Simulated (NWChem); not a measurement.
System: C2H4F2Si; SMILES F[SiH](F)C=C

```xyz
9

Si    -0.0395     0.4815    -0.3897
F      1.5173     0.4787     0.0491
F     -0.8013     1.5337     0.5721
C     -0.7001    -1.2217    -0.1358
C      0.0815    -2.2133     0.3096
H     -0.1365     1.0089    -1.7698
H     -1.7541    -1.4340    -0.3564
H      1.1388    -2.0474     0.5427
H     -0.2985    -3.2294     0.4631
```
Atoms are numbered in this order, from 1.

Program: NWChem. The geometry was optimised at PBE0/def2-SVP. Level: PBE/def2-SVP with SMD (1 M gas to 1 M solution), gas-phase geometry. Reactions with the solvent are ignored.

Q: Order these by “cavity-dispersion-structure term (kcal/mol)”, lowest first: dimethyl sulfoxide; acetone; diethyl ether; water.

A: diethyl ether (0.2), acetone (0.8), dimethyl sulfoxide (2.4), water (4.4)
